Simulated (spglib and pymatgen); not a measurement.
Consider the following.

```
LaCo5
1.0
   -3.96163     4.38063     2.52676
    3.96163    -4.38063     2.52676
    3.96163     4.38063    -2.52676
La Co
2 10
Direct
  0.96810   0.96810   0.00000
  0.98867   0.48867   0.50000
  0.68665   0.00667   0.67998
  0.32669   0.00667   0.32002
  0.30349   0.45953   0.84396
  0.61557   0.45953   0.15604
  0.48128   0.73938   0.25810
  0.48128   0.22318   0.74190
  0.98222   0.48821   0.00629
  0.48192   0.97593   0.99371
  0.98222   0.97593   0.49401
  0.48192   0.48821   0.50599
```

Q: Find the space group, the conventional cell and the occupied Wyckoff positions.

A: Orthorhombic, point group mm2, Pearson symbol oI24; the primitive cell holds 12 atoms. Sites, in one of the equivalent choices of origin:

Space group Imm2 (No. 44); a = 7.923 Å, b = 8.761 Å, c = 5.054 Å, α = β = γ = 90.00°

| atom | site | symmetry | x | y | z |
|---|---|---|---|---|---|
| La | 2a | mm2 | 0.0000 | 0.0000 | 0.9681 |
| La | 2b | mm2 | 0.0000 | 0.5000 | 0.4887 |
| Co | 4d | m.. | 0.0000 | 0.3200 | 0.0067 |
| Co | 4d | m.. | 0.0000 | 0.1560 | 0.4595 |
| Co | 4c | .m. | 0.2581 | 0.0000 | 0.4813 |
| Co | 8e | 1 | 0.2561 | 0.2498 | 0.2321 |

Coordinates from mp-1102044 of the Materials Project (computed, not measured). Worked out with spglib and pymatgen to 0.01 Å.
